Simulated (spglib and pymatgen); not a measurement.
Space group Cmcm (No. 63); a = 4.1015 Å, b = 16.4665 Å, c = 4.1626 Å, α = β = γ = 90.00°

```
atom  site  symmetry       x       y       z
----  ----  --------  ------  ------  ------
Er      4c       m2m  0.0000  0.1084  0.2500
Co      4c       m2m  0.0000  0.3189  0.2500
Ge      4c       m2m  0.0000  0.4554  0.2500
Ge      4c       m2m  0.0000  0.7486  0.2500
```

The cell is strained by -2 % along [111]; perpendicular directions and fractional coordinates are kept.

### Question
What space group results, and how do the sites split?

### Answer
Triclinic, point group -1 (order 2, from 8), Pearson symbol aP8. Sites in one of the equivalent settings:

Space group P-1 (No. 2); a = 4.0970 Å, b = 4.1579 Å, c = 8.3248 Å, α = 89.46°, β = 76.27°, γ = 89.87°

```tsv
atom	site	symmetry	x	y	z
Er	2i	1	0.1084	0.2500	0.7833
Co	2i	1	0.3189	0.2500	0.3623
Ge	2i	1	0.4554	0.2500	0.0892
Ge	2i	1	0.2514	0.7500	0.4972
```

The structure is the DFT-relaxed one (GGA, GGA+U or r2SCAN) of Materials Project entry mp-1080067. Worked out with spglib and pymatgen to 0.01 Å.
